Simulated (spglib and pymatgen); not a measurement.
ZnCr$_{2}$O$_{4}$: one structure

Given:

```xyz
14
Lattice="0.0000 4.1721 4.1721 4.1721 0.0000 4.1721 4.1721 4.1721 0.0000" Properties=species:S:1:pos:R:3 pbc="T T T"
Zn     4.1721     4.1721     4.1721
Zn     6.2581     6.2581     6.2581
Cr     3.1291     3.1291     1.0430
Cr     3.1291     1.0430     3.1291
Cr     1.0430     1.0430     1.0430
Cr     1.0430     3.1291     3.1291
O      3.0324     3.0324     3.0324
O      7.3977     5.1185     5.1185
O      5.3117     5.3117     3.0324
O      5.1185     7.3977     5.1185
O      3.0324     5.3117     5.3117
O      7.3977     7.3977     7.3977
O      5.3117     3.0324     5.3117
O      5.1185     5.1185     7.3977
```

Determine the space group and list the independent atoms.

Cubic, point group m-3m, Pearson symbol cF56, spinel structure; the primitive cell holds 14 atoms. Sites, in one of the equivalent choices of origin:

Space group Fd-3m, origin choice 1 (No. 227); a = 8.3441 Å, b = 8.3441 Å, c = 8.3441 Å, α = 90.00°, β = 90.00°, γ = 90.00°

| atom | site | symmetry | x | y | z |
|---|---|---|---|---|---|
| Zn | 8a | -43m | 0.0000 | 0.0000 | 0.0000 |
| Cr | 16d | .-3m | 0.6250 | 0.6250 | 0.6250 |
| O | 32e | .3m | 0.3866 | 0.3866 | 0.3866 |

Structure: Materials Project mp-19410, relaxed with DFT. Worked out with spglib and pymatgen to 0.01 Å.
